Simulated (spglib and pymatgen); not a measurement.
Space group Imma (No. 74); a = 5.251 Å, b = 7.936 Å, c = 9.146 Å, α = β = γ = 90.00°

| atom | site | symmetry | x | y | z |
|---|---|---|---|---|---|
| K | 4e | mm2 | 0.0000 | 0.2500 | 0.0492 |
| Hg | 8h | m.. | 0.0000 | 0.0534 | 0.6629 |

**Question.** What layers does a cut along (110) meet, and what is the surface unit cell?

**Answer.** Surface mesh 6.599 Å × 6.599 Å, angle 92.3°, area 43.52 Å². The stacking repeats (up to a lateral shift) every 4.379 Å. Layers (atoms within 0.1 Å grouped), per mesh:

```tsv
layer	height (Å)	atoms	gap to next (Å)
1	0.00	K	0.86
2	0.86	Hg	0.47
3	1.33	Hg	0.86
4	2.19	K	0.86
5	3.05	Hg	0.47
6	3.52	Hg	0.86
```

The structure is the DFT-relaxed one (GGA, GGA+U or r2SCAN) of Materials Project entry mp-30717. Analysis: spglib and pymatgen, 0.01 Å.
